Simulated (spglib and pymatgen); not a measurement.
**Na₂(NbS₂)₃ in R32**

Space group R32, hexagonal axes (No. 155); a = 5.888 Å, b = 5.888 Å, c = 43.141 Å, α = 90.00°, β = 90.00°, γ = 120.00°

```json
[
 {"atom": "Na", "site": "6c", "symmetry": "3.", "x": "0.0000", "y": "0.0000", "z": "0.0836"},
 {"atom": "Na", "site": "6c", "symmetry": "3.", "x": "0.0000", "y": "0.0000", "z": "0.4169"},
 {"atom": "Nb", "site": "6c", "symmetry": "3.", "x": "0.0000", "y": "0.0000", "z": "0.3331"},
 {"atom": "Nb", "site": "3a", "symmetry": "32", "x": "0.0000", "y": "0.0000", "z": "0.0000"},
 {"atom": "Nb", "site": "9e", "symmetry": ".2", "x": "0.6665", "y": "0.6665", "z": "0.5000"},
 {"atom": "S", "site": "18f", "symmetry": "1", "x": "0.6664", "y": "0.0004", "z": "0.0360"},
 {"atom": "S", "site": "18f", "symmetry": "1", "x": "0.3341", "y": "0.3333", "z": "0.1307"}
]
```

**Question.** Decompose the zone-centre vibrations into irreducible representations and say which are IR or Raman active.

**Answer.** Point group 32, 22 atoms in the primitive cell, 66 modes. Γ = 10A1 + 12A2 + 22E. Acoustic: A2 + E. IR active: 11A2 + 21E. Raman active: 10A1 + 21E. Silent: none. (Labels as in phonopy's character tables, standard setting.)

**Question.** Which tensor components does the point group allow?

**Answer.** 
- Point group = 32
- Centre of inversion = no
- Chiral (Sohncke) group = yes
- Spontaneous polarisation = forbidden
- Dielectric tensor = 2 independent; non-zero ε11, ε22, ε33
- Piezoelectric tensor = 2 independent; non-zero d11, d12, d14, d25, d26
- Elastic tensor = 6 independent; non-zero C11, C12, C13, C14, C22, C23, C24, C33, C44, C55, C56, C66

(Cartesian frame: a along x, b in the xy plane; Voigt indices.)

The structure is the DFT-relaxed one (GGA, GGA+U or r2SCAN) of Materials Project entry mp-1221460. (spglib and pymatgen; tolerance 0.01 Å.)
